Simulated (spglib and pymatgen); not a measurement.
MgCd3 in Pm-3m

Space group Pm-3m (No. 221); a = b = c = 4.395 Å, α = β = γ = 90.00°

```
atom  site  symmetry       x       y       z
----  ----  --------  ------  ------  ------
Mg      1a      m-3m  0.0000  0.0000  0.0000
Cd      3c    4/mm.m  0.0000  0.5000  0.5000
```

**Question.** Expand the sites to the full conventional cell.

**Answer.** 4 atoms, in fractional coordinates:

```tsv
atom	x	y	z
Mg	0.0000	0.0000	0.0000
Cd	0.0000	0.5000	0.5000
Cd	0.5000	0.0000	0.5000
Cd	0.5000	0.5000	0.0000
```

Coordinates from mp-1094839 of the Materials Project (computed, not measured). (spglib and pymatgen; tolerance 0.01 Å.)
